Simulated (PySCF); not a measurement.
Gas-phase reaction: 2 H3SiSiCl3 + 2 H2 ⇌ SiHCl3 + 3 SiH3Cl

Energies from PySCF (xtb for GFN2), thermal terms from the rigid-rotor harmonic-oscillator model, ideal gas at 1 bar. † marks an energy on the PBE0/def2-TZVP geometry and frequencies; other levels use their own. MP2 freezes the core. 6-31G* has spherical d functions here. All species are closed-shell singlets. B3LYP is the form with VWN-RPA correlation. H3SiSiCl3: computed as isolated molecules; such fragments, hydroxides, amides, oligomers or adducts are transient or little studied in the gas. MP2 isn't extrapolated to the basis-set limit; its ΔH°(298 K) is -25.5 kJ in def2-SVP and -10.5 kJ in def2-TZVPP. The harmonic model lacks anharmonicity and excited electronic states, which grow with temperature; levels with a mode under 35 cm⁻¹ are left out. Internal rotation in H3SiSiCl3 is treated as a harmonic vibration of one conformer, which makes the entropy rough.

| level | ΔE electronic, kJ | ΔH°(298 K), kJ | ΔS°(298 K), J/K | ΔG°(1000 K), kJ |
|---|---|---|---|---|
| B3LYP/6-31G* | -36 | -21 | 57 | -53 |
| B3LYP/def2-TZVP† | -49 | -35 | 53 | -63 |
| GFN2-xTB | -273 | -255 | 27 | -261 |
| HF/6-31G* | -108 | -89 | 63 | -126 |
| HF/def2-TZVP† | -108 | -93 | 53 | -122 |
| M06-2X/def2-TZVP† | -26 | -11 | 53 | -40 |
| MP2/def2-SVP† | -40 | -25 | 53 | -54 |
| PBE0/def2-QZVP† | -24 | -10 | 53 | -38 |
| PBE0/def2-TZVP | -21 | -7 | 53 | -35 |
| ωB97M-V/def2-TZVP† | -28 | -14 | 53 | -42 |
| ωB97X-V/def2-TZVP† | -26 | -12 | 53 | -41 |
ΔH° is lowest at GFN2-xTB and highest at PBE0/def2-TZVP. No reference value is set beside these.
